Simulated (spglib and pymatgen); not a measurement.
# EuTe: a form to analyse

Given:

```
CELL_PARAMETERS angstrom
      0.00000     3.28483     3.28483
      3.28483     0.00000     3.28483
      3.28483     3.28483     0.00000
ATOMIC_POSITIONS crystal
  Eu 0.00000 0.00000 0.00000
  Te 0.50000 0.50000 0.50000
```

Question: Reduce this cell to its standard setting and name the space group.

Answer: Cubic, point group m-3m, Pearson symbol cF8, rock salt structure; the primitive cell holds 2 atoms. Sites, in one of the equivalent choices of origin:

Space group Fm-3m (No. 225); a = b = c = 6.570 Å, α = β = γ = 90.00°

```csv
atom,site,symmetry,x,y,z
Eu,4a,m-3m,0.0000,0.0000,0.0000
Te,4b,m-3m,0.5000,0.5000,0.5000
```

Structure: Materials Project mp-542583, relaxed with DFT. (spglib and pymatgen; tolerance 0.01 Å.)
